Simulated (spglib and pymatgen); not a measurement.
Simulated powder pattern, Cu Kα1, λ = 1.54056 Å (kinematic, ideal powder, no thermal factors, no anomalous dispersion; the 14 strongest lines at most, above 1 %, up to 2θ = 90°):

```json
[
 {"2θ (°)": "19.61", "I/Imax (%)": "12"},
 {"2θ (°)": "22.46", "I/Imax (%)": "15"},
 {"2θ (°)": "25.18", "I/Imax (%)": "26"},
 {"2θ (°)": "25.44", "I/Imax (%)": "44"},
 {"2θ (°)": "25.74", "I/Imax (%)": "24"},
 {"2θ (°)": "25.93", "I/Imax (%)": "100"},
 {"2θ (°)": "26.57", "I/Imax (%)": "15"},
 {"2θ (°)": "28.22", "I/Imax (%)": "82"},
 {"2θ (°)": "30.77", "I/Imax (%)": "33"},
 {"2θ (°)": "31.99", "I/Imax (%)": "13"},
 {"2θ (°)": "44.54", "I/Imax (%)": "30"},
 {"2θ (°)": "46.18", "I/Imax (%)": "13"},
 {"2θ (°)": "48.86", "I/Imax (%)": "15"},
 {"2θ (°)": "51.06", "I/Imax (%)": "18"}
]
```

### Question
To which candidate does the pattern belong?
A. CsAlF4, P-62m (No. 189), a = b = 9.4362 Å, c = 3.7067 Å, α = β = 90.00°, γ = 120.00°
B. CsAlTe3, P2₁/c (No. 14), a = 8.2966 Å, b = 14.1270 Å, c = 7.2821 Å, α = γ = 90.00°, β = 103.92°
C. Cs3SnTe3, C2/c (No. 15), a = 17.7655 Å, b = 14.6316 Å, c = 10.4553 Å, α = γ = 90.00°, β = 96.73°
D. Cs(TeO3)2, Fd-3m, origin choice 1 (No. 227), a = b = c = 10.4277 Å, α = β = γ = 90.00°

### Answer
B, CsAlTe3, P2₁/c (No. 14), a = 8.2966 Å, b = 14.1270 Å, c = 7.2821 Å, α = γ = 90.00°, β = 103.92°

Other candidates: Cs(TeO3)2, DFT-relaxed, Materials Project mp-1189034; CsAlF4, DFT-relaxed, Materials Project mp-554899; Cs3SnTe3, DFT-relaxed, Materials Project mp-1193021.

Coordinates from mp-1189272 of the Materials Project (computed, not measured). (spglib and pymatgen; tolerance 0.01 Å.)
